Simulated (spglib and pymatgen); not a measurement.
```cif
data_Al2Ge2Tm
_chemical_formula_sum 'Tm1 Al2 Ge2'
_space_group_name_H-M_alt 'P-3m1'
_space_group_IT_number 164
_space_group_name_Hall '-P 3 2"'
_cell_length_a 4.22017
_cell_length_b 4.22017
_cell_length_c 6.52329
_cell_angle_alpha 90.000
_cell_angle_beta 90.000
_cell_angle_gamma 120.000
loop_
_atom_site_label
_atom_site_type_symbol
_atom_site_symmetry_multiplicity
_atom_site_Wyckoff_symbol
_atom_site_fract_x
_atom_site_fract_y
_atom_site_fract_z
_atom_site_occupancy
Tm1 Tm 1 a 0.00000 0.00000 0.00000 1
Al1 Al 2 d 0.66667 0.33333 0.35353 1
Ge1 Ge 2 d 0.33333 0.66667 0.25545 1
```

Question: List the strongest reflections for Cu Kα radiation (λ = 1.54184 Å).

Answer: Simulated powder pattern, Cu Kα, λ = 1.54184 Å (kinematic, ideal powder, no thermal factors, no anomalous dispersion; the 30 strongest lines at most, above 1 %, up to 2θ = 90°):

```
2θ (°)  I/Imax (%)                    hkl
------  ----------  ---------------------
13.57           32                 (0001)
24.35          6.8             (1 0 -1 0)
27.98          100  (0 1 -1 1)+(1 0 -1 1)
36.94           71  (0 1 -1 2)+(1 0 -1 2)
41.53          7.4                 (0003)
42.86           51             (1 1 -2 0)
45.16           11             (1 1 -2 1)
48.73           20  (1 0 -1 3)+(0 1 -1 3)
49.91          1.2             (2 0 -2 0)
51.97           18  (2 0 -2 1)+(0 2 -2 1)
56.42          4.0                 (0004)
57.84           19  (2 0 -2 2)+(0 2 -2 2)
61.21           14             (1 1 -2 3)
62.35          3.5  (1 0 -1 4)+(0 1 -1 4)
66.88          7.8  (0 2 -2 3)+(2 0 -2 3)
69.56           15  (1 2 -3 1)+(2 1 -3 1)
73.37           11             (1 1 -2 4)
74.61           18  (1 2 -3 2)+(2 1 -3 2)
77.72          7.8  (0 1 -1 5)+(1 0 -1 5)
78.51          8.4             (3 0 -3 0)
78.63          1.8  (0 2 -2 4)+(2 0 -2 4)
80.14          2.2  (3 0 -3 1)+(0 3 -3 1)
82.78          8.6             (2 1 -3 3)
88.01          2.3             (1 1 -2 5)
```

Structure: Materials Project mp-1206602, relaxed with DFT. (spglib and pymatgen; tolerance 0.01 Å.)
